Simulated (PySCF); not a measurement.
Gas-phase reaction: Si(NH2)4 → 2 NH3 + 2 NH + Si

Method: PySCF energies (xtb for GFN2) plus ideal-gas RRHO corrections (1 bar). † marks an energy on the PBE0/def2-TZVP geometry and frequencies; other levels use their own. MP2 freezes the core. 6-31G* has spherical d functions here. Open shells (unrestricted): NH (multiplicity 3), Si (multiplicity 3, electronic degeneracy 9); the rest are closed-shell singlets. GFN2 has no spin-polarisation term. Spin-orbit splitting is ignored; it lowers the true energy and changes the entropy of Si. Si(NH2)4: computed as isolated molecules; such fragments, hydroxides, amides, oligomers or adducts are transient or little studied in the gas. MP2 isn't extrapolated to the basis-set limit; its ΔH°(298 K) is 1371.3 kJ in def2-SVP and 1481.9 kJ in def2-TZVPP. The harmonic model lacks anharmonicity and excited electronic states, which grow with temperature; levels with a mode under 35 cm⁻¹ are left out. Internal rotation in Si(NH2)4 is treated as a harmonic vibration of one conformer, which makes the entropy rough.

```tsv
level	ΔE electronic, kJ	ΔH°(298 K), kJ	ΔS°(298 K), J/K	ΔG°(1000 K), kJ
BLYP/def2-TZVP†	1396	1356	580	783
GFN2-xTB	1885	1848	561	1296
HF/6-31G*	977	935	585	356
M06-2X/def2-TZVP†	1519	1479	580	907
MP2/def2-TZVPP†	1522	1482	580	910
PBE/def2-SVP	1468	1429	575	863
PBE0/def2-SVP†	1443	1402	580	830
LDA/def2-TZVP†	1753	1712	580	1140
```
ΔH° is lowest at HF/6-31G* and highest at GFN2-xTB. No reference value is set beside these.
